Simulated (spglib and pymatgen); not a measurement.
Space group P4/nmm, origin choice 1 (No. 129); a = b = 4.776 Å, c = 7.800 Å, α = β = γ = 90.00°

| atom | site | symmetry | x | y | z |
|---|---|---|---|---|---|
| Ba | 2c | 4mm | 0.0000 | 0.5000 | 0.1731 |
| H | 2a | -4m2 | 0.0000 | 0.0000 | 0.0000 |
| I | 2c | 4mm | 0.5000 | 0.0000 | 0.3404 |

In the conventional cell, repeated periodically, the I atom at (0.5000, 0.0000, 0.3404) of the first cell is removed; no atom relaxes.

**Question.** Which space group has the crystal after this change?

**Answer.** Tetragonal, point group 4mm (order 8, from 16), Pearson symbol tP5. Sites in one of the equivalent settings:

Space group P4mm (No. 99); a = b = 4.7758 Å, c = 7.8002 Å, α = β = γ = 90.00°

```csv
atom,site,symmetry,x,y,z
Ba,1b,4mm,0.5000,0.5000,0.8269
Ba,1a,4mm,0.0000,0.0000,0.1731
H,2c,2mm.,0.0000,0.5000,0.0000
I,1a,4mm,0.0000,0.0000,0.6596
```

The structure is the DFT-relaxed one (GGA, GGA+U or r2SCAN) of Materials Project entry mp-23862. Worked out with spglib and pymatgen to 0.01 Å.
